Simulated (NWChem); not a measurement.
```
      SMILES         formula  geometry optimised at
-  ---------  --------------  ---------------------
A  CN[SiH2]F         CH6FNSi          PBE0/def2-SVP
B    Cl[Si]F  SiClF, singlet    PBE-D3(BJ)/def2-SVP
C   C[Se]C=O         C2H4OSe          PBE0/def2-SVP
D    CB[SeH]          CH5BSe    PBE-D3(BJ)/def2-SVP
```

### Question
Rank by dipole moment, lowest first, as NWChem gives it at MPW1K/6-31G*. Flexible species stand in one conformer each, which need not be the lowest.

### Answer
D (0.79 D), C (1.26 D), B (1.62 D), A (2.19 D)
